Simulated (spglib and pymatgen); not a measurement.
PmAs3 in Pm-3m

```cif
data_As3Pm
_chemical_formula_sum 'Pm1 As3'
_space_group_name_H-M_alt 'Pm-3m'
_space_group_IT_number 221
_space_group_name_Hall '-P 4 2 3'
_cell_length_a 4.40579
_cell_length_b 4.40579
_cell_length_c 4.40579
_cell_angle_alpha 90.000
_cell_angle_beta 90.000
_cell_angle_gamma 90.000
loop_
_atom_site_label
_atom_site_type_symbol
_atom_site_symmetry_multiplicity
_atom_site_Wyckoff_symbol
_atom_site_fract_x
_atom_site_fract_y
_atom_site_fract_z
_atom_site_occupancy
Pm1 Pm 1 a 0.00000 0.00000 0.00000 1
As1 As 3 c 0.00000 0.50000 0.50000 1
```

### Question
Describe the stacking of atomic layers parallel to (001) and the surface mesh of an ideal cut.

### Answer
Surface mesh 4.406 Å × 4.406 Å, angle 90.0°, area 19.41 Å². The stacking repeats (up to a lateral shift) every 4.406 Å. Layers (atoms within 0.1 Å grouped), per mesh:

```json
[
 {"layer": "1", "height (Å)": "0.00", "atoms": "As2", "gap to next (Å)": "2.20"},
 {"layer": "2", "height (Å)": "2.20", "atoms": "As Pm", "gap to next (Å)": "2.20"}
]
```

Coordinates from mp-1186534 of the Materials Project (computed, not measured). By spglib and pymatgen, symprec 0.01 Å.
